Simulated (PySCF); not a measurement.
Gas-phase reaction: 2 WO2Cl2 + 2 Cl2 ⇌ 2 WOCl4 + O2

Computed with PySCF (xtb for GFN2) and rigid-rotor harmonic-oscillator thermochemistry at 1 bar. † marks an energy on the PBE0/def2-TZVP geometry and frequencies; other levels use their own. MP2 freezes the core. Open shells (unrestricted): O2 (multiplicity 3); the rest are closed-shell singlets. GFN2 has no spin-polarisation term. W: scalar-relativistic def2 core potential, no spin-orbit coupling. MP2 isn't extrapolated to the basis-set limit.

| level | ΔH°(298 K), kJ |
|---|---|
| GFN2-xTB | … |
| HF/def2-TZVP† | … |
| M06-2X/def2-TZVP† | 49 |
| MP2/def2-TZVPP† | 65 |
| PBE/def2-SVP | -37 |
| PBE/def2-TZVP† | … |
| PBE0/def2-QZVP† | 20 |
| r2SCAN/def2-TZVP† | … |
| LDA/def2-TZVP† | -12 |

What belongs in the gaps?


- GFN2-xTB, ΔH°(298 K), kJ: -31
- HF/def2-TZVP†, ΔH°(298 K), kJ: -17
- PBE/def2-TZVP†, ΔH°(298 K), kJ: 31
- r2SCAN/def2-TZVP†, ΔH°(298 K), kJ: -18
